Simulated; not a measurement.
# Screening in SnPHO3 (Cc), part 2 of 2

Wanted: ε∞ of SnPHO3 (Cc) from perturbation theory, a sum over states and the RPA step of G0W0, with cost.

Linear response on PBE, plane waves, PAW. Known limits of the many-body steps: not at the basis limit; no spin-orbit coupling; coarse k mesh.

So far. Step 2 (Response to a homogeneous field): One over ε∞ averages 0.28, near the quarter of exact exchange in PBE0. Step 3 (Independent-particle spectrum): The sum gives ε∞ = 3.94, 3.95 and 3.85 without local fields.

## 4. RPA screening from the G0W0 run

G0W0 replaces the xc potential by the self-energy, built once from these orbitals. Only a window of levels is corrected, while the sums run over the empty bands that the input names. This step takes PAW set soft_1 files.

This step: G0W0 on PBE, plane waves, PAW; PAW set soft_1.

input.yaml reads:

```yaml
crystal:
  lattice:
    - [3.53785, -6.1734, 0.0]
    - [3.53785, 6.1734, 0.0]
    - [-2.4064519505, 0.0, 4.0161146174]
  atoms:
    - { symbol: Sn, position: [0.0346348397, 0.7576168482, 0.9413116492] }
    - { symbol: Sn, position: [0.7576168482, 0.0346348397, 0.4413116492] }
    - { symbol: H, position: [0.4125363365, 0.3019608886, 0.896928282] }
    - { symbol: H, position: [0.3019608886, 0.4125363365, 0.396928282] }
    - { symbol: P, position: [0.6386177545, 0.3656956079, 0.108934328] }
    - { symbol: P, position: [0.3656956079, 0.6386177545, 0.608934328] }
    - { symbol: O, position: [0.762687513, 0.6070401173, 0.4190579079] }
    - { symbol: O, position: [0.6070401173, 0.762687513, 0.9190579079] }
    - { symbol: O, position: [0.5656347291, 0.1431609431, 0.173991049] }
    - { symbol: O, position: [0.1431609431, 0.5656347291, 0.673991049] }
    - { symbol: O, position: [0.7922713772, 0.3988630448, 0.916646784] }
    - { symbol: O, position: [0.3988630448, 0.7922713772, 0.416646784] }
kpoints:
  mp_grid: { grid: [2, 2, 4] }
hamiltonian:
  xc: pbe
  pseudopotentials: { kind: paw, paw: { folder: soft_1 } }
scf:
  occupations: { method: fixed }
gw:
  n_empty_bands: 806
  ecut_chi: 160.0
  qp_bands: [v4, c4]
  qp_kpoints: band_edges
  screening: { model: contour_deformation }
```

Command:

```bash
$ dft run input.yaml --threads 2 --pin off --max-ram 92160MiB --backend cuda --events-out ev --progress --plain --runs-dir out --devices 1 --max-vram 13GiB
```

Numbers of over 12 decimals in the logs are rounded to 6 here.

The log of the run:

```text
GPUs: using 1 of 1 available (devices: 1).
[...]
GPU FFT provider: cuFFT
GPU libraries: cuBLAS 13.8.2, cuFFT 12.4.0, cuSOLVER 12.3.4
Crystal: 12 atoms, lattice volume = 175.428 Å³
Basis set: ecut = 420 eV, 3423 PW (Γ)
Bands: 50, of which v1, the nominal top of the filled ones, is band 38 counted from 1 (37 counted from 0)
Symmetry: 2 space group operations
[...]
k-points: 9 of 16 (time reversal used)
[...]
0    42      9.8452    -8.6485    -3.8896   -13.3347  0.8047    10.6501    10.6417  root
[...]
8    39      8.2024    -7.5587    -3.4241   -11.5546  0.8196     8.7776     8.7742  root
     8    40      8.2024    -7.5587    -3.4241   -11.5546  0.8196     8.7776     8.7742  root
     8    41      9.5552    -8.3409    -3.8496   -12.9724  0.8103    10.3448    10.3371  root
     8    42      9.5552    -8.3409    -3.8496   -12.9724  0.8103    10.3448    10.3371  root
[key lines of the parts left out:]
SCF converged after 11 iterations
Free energy (F): -16999.564067 eV
Fermi energy:    4.551416 eV
```

Wall time 31 s (1 × NVIDIA H100 80GB HBM3 (shared by 6 runs) with 2 threads of AMD EPYC 7R13 (Zen 3), shared host); peak memory 2.3 GiB; 39 s of CPU time.

This step gave:

| Quantity | Value |
| --- | --- |
| bands summed | 844 |
| RPA ε∞ on this mesh (eigenvalues) | 3.268, 3.390, 3.436 |
| plane waves in the screening matrix | 825 |
| G0W0 gap on the mesh | 5.296 eV |
| k of the valence top | 0, 0, 0 |
| k of the conduction bottom | 0, 0, -0.5 |
| starting gap on the mesh | 3.596 eV |
| least direct G0W0 gap on the computed points | 5.549 eV |

The gap on the mesh goes from 3.60 eV to 5.30 eV, a correction of +1.70 eV. Between the two edge states, bare exchange in place of the xc potential would open the gap by 6.96 eV, and correlation takes back 5.26 eV.

Mean over the mesh in bins of 0.25 1/Å. The static inverse dielectric function, diagonal by length of q+G:

length of q+G (Å⁻¹), static inverse dielectric function, diagonal and a bar from the least value:
```
     0.52      0.352 
     0.74      0.396 ##
     1.01      0.459 #####
     1.29      0.531 #########
     1.51      0.581 ###########
     1.77      0.639 ##############
     1.99      0.683 ################
     2.26      0.734 ##################
     2.50      0.772 ####################
     2.75      0.807 ######################
     3.00      0.836 #######################
     3.24      0.860 ########################
     3.50      0.881 #########################
     3.75      0.897 ##########################
     4.01      0.912 ###########################
     4.25      0.923 ###########################
     4.50      0.934 ############################
     4.74      0.943 ############################
     4.99      0.951 #############################
     5.25      0.959 #############################
     5.49      0.965 #############################
     5.75      0.971 #############################
     5.99      0.975 ##############################
     6.25      0.980 ##############################
     6.43      0.982 ##############################
```

## 5. The values together

Times are wall times on 1 × NVIDIA H100 80GB HBM3 (shared by 6 runs) with 2 threads of AMD EPYC 7R13 (Zen 3), shared host, good to a factor of about two.

```tsv
method	mesh	ε∞, low	middle	high	mean	time
perturbation theory (local fields and xc kernel)	4×4×6 (response on 96 points)	3.47	3.59	3.65	3.57	98 s
sum over states (no local fields)	4×4×6	3.85	3.94	3.95	3.91	76 s
RPA with local fields, on the GW mesh	2×2×4	3.27	3.39	3.44	3.36	31 s
```

## 6. Summary of results

```yaml
perturbation_theory_local_fields_and_xc_kernel: 3.47, 3.59, 3.65
sum_over_states_no_local_fields: 3.85, 3.94, 3.95
rpa_with_local_fields_on_the_gw_mesh: 3.27, 3.39, 3.44
```

**Reading.** Mean Born effective charge: Sn1 2.96, H3 -0.32, P5 3.24, O7 -1.95, O9 -1.99, O11 -1.94 e. Distinct peaks of the ε₂ (xx) stand at 4.8, 5.9 and 10.4 eV; the one at 5.9 eV is strongest. The loss function (xx) has its highest peak at 20.8 eV. The sum without local fields gives 3.91 in the mean against 3.57 by perturbation theory; local fields lower ε∞ and the xc kernel gives part of it back, though the sum also carries the error of its own mesh. The RPA values on the 2×2×4 mesh average 0.94 times those of perturbation theory (means 3.36 and 3.57). Without the xc kernel RPA should lie a little lower, as the mean does. PBE usually puts the gap too low, which tends to raise ε∞. Ions are clamped, so the lattice part of the static constant is not in these numbers.

[Paths, hosts, dates, memory and timing lines, banners, echoed tables and standing remarks are left out of the program output.]

[Logs are printed without paths, hosts, clocks, repeated set-up lines and the standing remarks that a program may print on its own settings, such as how far it seeks lower states.]

[Runs of the session that timed out or met a known fault of the program may be left out.]

[Cells called generated may have been cut or substituted from an entry of the Crystallography Open Database or the Materials Project.]

[Hosts, paths, dates, database ids (printed as entryN), source tags and the programs' standing remarks are cut or masked in the printed files.]
